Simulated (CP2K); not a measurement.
CP2K 2026.2, DFT, PBE, Gaussian and plane waves, DZVP-MOLOPT bases, GTH-PBE potentials: Sr3BiN, atoms displaced (from the phase in space group 221, mp-570008) (NSr3Bi), 5 atoms. Basis and mesh were picked for this test and aren't claimed converged.

| Quantity | Value |
|---|---|
| cell | 5.23, 5.23, 5.23 Å; 90, 90, 90° |
| distance to the nearest atom | 2.56 to 3.62 Å |
| task | scf |
| basis | N=DZVP-MOLOPT-SR-GTH-q5 Sr=DZVP-MOLOPT-SR-GTH-q10 Bi=DZVP-MOLOPT-SR-GTH-q5 |
| GLOBAL/RUN_TYPE | ENERGY_FORCE |
| GLOBAL/PRINT_LEVEL | LOW |
| QS/METHOD | GPW |
| QS/EPS_DEFAULT | 1e-12 |
| MGRID/CUTOFF | 400 Ry |
| MGRID/REL_CUTOFF | 50 Ry |
| SCF/SCF_GUESS | ATOMIC |
| SCF/EPS_SCF | 1e-06 |
| SCF/MAX_SCF | 150 |
| SCF/DIAGONALIZATION/ALGORITHM | STANDARD |
| SCF/ADDED_MOS | 6 |
| SCF/SMEAR/METHOD | FERMI_DIRAC |
| SCF/SMEAR/ELECTRONIC_TEMPERATURE | [K] 300 |
| KPOINTS/SCHEME | MONKHORST-PACK 4 4 4 |
| KPOINTS/GAMMA_CENTERED | T |
| GLOBAL/PREFERRED_DIAG_LIBRARY | ELPA (default) |
| MGRID/NGRIDS | 4 (default) |
| basis functions | 68 |

Settings of this run: SCF/MIXING/METHOD = DIRECT_P_MIXING, SCF/MIXING/ALPHA = 0.4, SCF/MIXING/BETA = 0.5, SCF/MIXING/NSKIP = 0; 2 ranks.

| step | method | convergence | change of energy (Ha) |
|---|---|---|---|
| 1 | P_Mix/Diag. | 1.89002119 | -1.08E+02 |
| 2 | P_Mix/Diag. | 0.95902781 | 2.70E-01 |
| 3 | P_Mix/Diag. | 0.74207577 | 1.83E-01 |
| 4 | P_Mix/Diag. | 0.57389927 | 8.58E-02 |
| 5 | P_Mix/Diag. | 0.54915202 | 7.26E-02 |
| 6 | P_Mix/Diag. | 0.56311856 | 2.23E-02 |
| 7 | P_Mix/Diag. | 0.55903181 | 3.51E-02 |
| 8 | P_Mix/Diag. | 0.56350934 | -2.81E-04 |
| 9 | P_Mix/Diag. | 0.56459717 | 2.19E-02 |
| 10 | P_Mix/Diag. | 0.56546351 | -8.64E-03 |
| 11 | P_Mix/Diag. | 0.56690594 | 1.70E-02 |
| 12 | P_Mix/Diag. | 0.56677752 | -1.19E-02 |
| 13 | P_Mix/Diag. | 0.56763536 | 1.52E-02 |
| 14 | P_Mix/Diag. | 0.56739687 | -1.31E-02 |
| … | … | … | … |
| 76 | P_Mix/Diag. | 0.56769073 | -1.39E-02 |
| 77 | P_Mix/Diag. | 0.56769073 | 1.39E-02 |
| 78 | P_Mix/Diag. | 0.56769073 | -1.39E-02 |
| 79 | P_Mix/Diag. | 0.56769073 | 1.39E-02 |
| 80 | P_Mix/Diag. | 0.56769073 | -1.39E-02 |
| 81 | P_Mix/Diag. | 0.56769073 | 1.39E-02 |
| 82 | P_Mix/Diag. | 0.56769073 | -1.39E-02 |
| 83 | P_Mix/Diag. | 0.56769073 | 1.39E-02 |
| … | … | … | … |
| 143 | P_Mix/Diag. | 0.56769073 | 1.39E-02 |
| 144 | P_Mix/Diag. | 0.56769073 | -1.39E-02 |
| 145 | P_Mix/Diag. | 0.56769073 | 1.39E-02 |
| 146 | P_Mix/Diag. | 0.56769073 | -1.39E-02 |
| 147 | P_Mix/Diag. | 0.56769073 | 1.39E-02 |
| 148 | P_Mix/Diag. | 0.56769073 | -1.39E-02 |
| 149 | P_Mix/Diag. | 0.56769073 | 1.39E-02 |
| 150 | P_Mix/Diag. | 0.56769073 | -1.39E-02 |

It was not converged within MAX_SCF = 150.

Problem. What should be changed so that self-consistency is reached?

Solution. This is not unique; one that fits is SCF/MIXING/METHOD = PULAY_MIXING, SCF/MIXING/NBUFFER = 8 (10 SCF steps) or SCF/MIXING/METHOD = BROYDEN_MIXING, SCF/MIXING/NBUFFER = 20 (13 SCF steps), all else kept. The other changes of this size gave: SCF/MIXING/METHOD = BROYDEN_MIXING, SCF/MIXING/NBUFFER = 8 (14); SCF/MIXING/METHOD = BROYDEN_MIXING, SCF/MIXING/NBUFFER = 2 (16); SCF/MIXING/METHOD = KERKER_MIXING, SCF/MIXING/NBUFFER = 8 (38). Counts are of single runs.
